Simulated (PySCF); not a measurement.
Gas-phase reaction: Si + 2 Cl → SiCl2

Energies from PySCF (xtb for GFN2), thermal terms from the rigid-rotor harmonic-oscillator model, ideal gas at 1 bar. 'Table' is the NASA 1993 thermochemical table (part measured, part estimated). † marks an energy on the PBE0/def2-TZVP geometry and frequencies; other levels use their own. MP2 freezes the core. 6-31G* has spherical d functions here. Open shells (unrestricted): Si (multiplicity 3), Cl (multiplicity 2); the rest are closed-shell singlets. GFN2 has no spin-polarisation term. Spin-orbit splitting is ignored; it lowers the true energy and changes the entropy of Si, Cl. B3LYP is the form with VWN-RPA correlation. MP2 isn't extrapolated to the basis-set limit. The table's entry may be an old estimate for SiCl2 (not checked at source).

```csv
level,"ΔH°(298 K), kJ"
table,-861.2
B3LYP/6-31G*,…
GFN2-xTB,-895.0
MP2/def2-TZVPP†,…
PBE/def2-SVP,-874.3
PBE0/def2-SVP†,…
PBE0/def2-TZVP,-859.4
LDA/def2-TZVP†,-1008.7
ωB97M-V/def2-TZVP†,…
ωB97X-V/def2-TZVP†,-869.5
```

Task: Some entries are withheld; supply them.

Result: 
- B3LYP/6-31G*, ΔH°(298 K), kJ: -803.9
- MP2/def2-TZVPP†, ΔH°(298 K), kJ: -866.3
- PBE0/def2-SVP†, ΔH°(298 K), kJ: -841.5
- ωB97M-V/def2-TZVP†, ΔH°(298 K), kJ: -886.7
